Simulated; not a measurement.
## Converging the plane-wave cutoff: LiCl (I4mm, 2 atoms in the cell)

```yaml
crystal:
  lattice:
    - [0.00000, 2.57771, 2.57771]
    - [2.57771, 0.00000, 2.57771]
    - [2.57771, 2.57771, 0.00000]
  atoms:
    - { symbol: Li, position: [0.00970, 0.00970, 0.99030] }
    - { symbol: Cl, position: [0.50000, 0.50000, 0.50000] }
```

Computed with PBEsol, default PAW files made with PBE (plane waves).

Base settings: basis.ecutwfc = 420 eV; kpoints.mp_grid.grid = 8 8 8; hamiltonian.xc = pbesol; hamiltonian.pseudopotentials = {kind: paw} (the program's default PAW files); scf.occupations.method = fermi_dirac; scf.occupations.width = 0.05 eV.

The second cell is the first with its lattice scaled by 0.98.

The mesh stays at the base's, so the ladder's end is converged at best in this setting alone.

The first pressure column holds the program's estimate of the finite-basis (Pulay) stress, which hides part of the cutoff error; the other is without it.

Only quantities that move along the ladder and can be compared are tabulated.

The count of work is k-points × plane waves × bands × iterations; it is no time. 

The starting cell has typed, rounded lattice constants, without a prior relaxation at this level. Its lattice was rescaled by up to half a per cent. One atom was moved a little off its site on purpose.

| basis.ecutwfc | free energy less the last step's (meV/atom) | energy of the compressed cell less the first (meV/atom) | pressure (GPa) | pressure without the Pulay estimate (GPa) | largest difference of a force vector from the last step's (eV/Å) | count of work / last |
|---|---|---|---|---|---|---|
| 145 eV | 1866.94 | -21.22 | -4.00 | -53.84 | 0.033 | 0.056 |
| 170 eV | 878.43 | -27.10 | -1.32 | -31.47 | 0.020 | 0.069 |
| 190 eV | 433.53 | 6.78 | -0.53 | -18.89 | 0.000 | 0.074 |
| 210 eV | 211.22 | -2.95 | -1.03 | -11.33 | 0.009 | 0.11 |
| 230 eV | 99.76 | -2.09 | -1.53 | -6.86 | 0.008 | 0.12 |
| 250 eV | 47.15 | -4.68 | -1.69 | -4.42 | 0.003 | 0.14 |
| 295 eV | 8.09 | -4.58 | -1.63 | -2.26 | 0.000 | 0.17 |
| 335 eV | 1.37 | -4.57 | -1.64 | -1.76 | 0.000 | 0.22 |
| 380 eV | 0.36 | -4.60 | -1.64 | -1.66 | 0.000 | 0.23 |
| 420 eV | 0.28 | -4.60 | -1.64 | -1.65 | 0.000 | 0.26 |
| 460 eV | 0.23 | -4.61 | -1.64 | -1.65 | 0.000 | 0.31 |
| 505 eV | 0.18 | -4.61 | -1.64 | -1.65 | 0.000 | 0.37 |
| 565 eV | 0.13 | -4.61 | -1.64 | -1.65 | 0.000 | 0.42 |
| 630 eV | 0.09 | -4.61 | -1.64 | -1.65 | 0.000 | 0.51 |
| 735 eV | 0.06 | -4.61 | -1.64 | -1.65 | 0.000 | 0.60 |
| 840 eV | 0.03 | -4.61 | -1.64 | -1.65 | 0.000 | 0.78 |
| 1010 eV | 0.00 | -4.61 | -1.64 | -1.65 | 0.000 | 1.0 |

Coarsest basis.ecutwfc that holds the pressure without the Pulay estimate within 0.2 GPa of the last step, with all finer ones: 335 eV, at 0.22 of the last step's count of work; the step before is off by 0.62 GPa.

Coarsest basis.ecutwfc that holds the pressure within 1 GPa of the last step, with all finer ones: 210 eV, at 0.11 of the last step's count of work; the step before is off by 1.1 GPa.

Coarsest basis.ecutwfc that holds the free energy within 5 meV/atom of the last step, with all finer ones: 335 eV, at 0.22 of the last step's count of work; the step before is off by 8.1 meV/atom.

The energy difference between the two cells stays within 1 meV/atom of the last step's from 250 eV on, the total only from 380 eV on: much of the error is common to both cells and cancels.

At the lowest cutoff the pressure without the Pulay estimate lies 52.2 GPa under the last step's, the usual sign of Pulay stress in an incomplete plane-wave basis.

Keys are those of the program.
